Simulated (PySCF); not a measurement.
Gas-phase reaction: 3 Al(CH3)F2 ⇌ 2 AlF2 + Al(CH3)3 + F2

Method: PySCF energies plus ideal-gas RRHO corrections (1 bar). † marks an energy on the PBE0/def2-TZVP geometry and frequencies; other levels use their own. CCSD(T) freezes the core. 6-31G* has spherical d functions here. Open shells (unrestricted): AlF2 (multiplicity 2); the rest are closed-shell singlets. B3LYP is the form with VWN-RPA correlation. Methyl groups turn as free rotors in Al(CH3)F2, Al(CH3)3. Al(CH3)F2: computed as isolated molecules; such fragments, hydroxides, amides, oligomers or adducts are transient or little studied in the gas. CCSD(T) isn't extrapolated to the basis-set limit. The harmonic model lacks anharmonicity and excited electronic states, which grow with temperature; levels with a mode under 35 cm⁻¹ are left out.

| level | ΔE electronic, kJ | ΔH°(298 K), kJ | ΔS°(298 K), J/K | ΔG°(1000 K), kJ |
|---|---|---|---|---|
| B3LYP/def2-TZVP† | 1182 | 1171 | 151 | 1023 |
| BLYP/def2-TZVP† | 1142 | 1131 | 151 | 983 |
| CCSD(T)/def2-SVP† | 1196 | 1185 | 151 | 1037 |
| HF/6-31G* | 1180 | 1170 | 153 | 1020 |
| PBE/def2-SVP | 1136 | 1125 | 151 | 976 |
| PBE0/def2-QZVP† | 1175 | 1164 | 151 | 1016 |
| PBE0/def2-SVP† | 1175 | 1165 | 151 | 1016 |
| PBE0/def2-TZVP | 1168 | 1158 | 151 | 1010 |
| r2SCAN/def2-TZVP† | 1176 | 1166 | 151 | 1018 |
| LDA/def2-TZVP† | 1186 | 1175 | 151 | 1027 |
| ωB97M-V/def2-TZVP† | 1217 | 1207 | 151 | 1058 |
ΔH° is lowest at PBE/def2-SVP and highest at ωB97M-V/def2-TZVP†. No reference value is set beside these.
